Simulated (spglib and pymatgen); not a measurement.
Film: TiH, P4₂/mmc (No. 131), a = b = 2.9475 Å, c = 4.5681 Å, α = β = γ = 90.00°.

Substrate: Si, Fd-3m, origin choice 1 (No. 227), a = b = c = 5.4437 Å, α = β = γ = 90.00°; face (111).

Task: How well do low-index faces of TiH match Si (111)? Give a small common cell within about 3 % in length and 1 % in angle.

Result: One answer among several that fit: lattice matching after Zur and McGill, cells up to 250 Å², about 3 % in length and 1 % in angle, strain as put on the film; geometry alone, chemistry at the interface ignored.

```tsv
film face	film meshes	substrate meshes	area (Å²)	side 1 (Å)	side 2 (Å)	angle (°)	strain 1 (%)	strain 2 (%)
(001)	15	10	128.3	6.67	19.25	90.0	+1.2	-2.7
(100)	12	12	154.0	11.55	13.33	90.0	-2.1	-2.7
(110)	8	12	154.0	10.18	15.40	79.1	+1.4	-0.6
(101)	11	14	179.6	13.33	13.88	76.1	+2.7	-1.0
```

Si: Structure: Materials Project mp-149, relaxed with DFT.

Coordinates from mp-690760 of the Materials Project (computed, not measured). (spglib and pymatgen; tolerance 0.01 Å.)
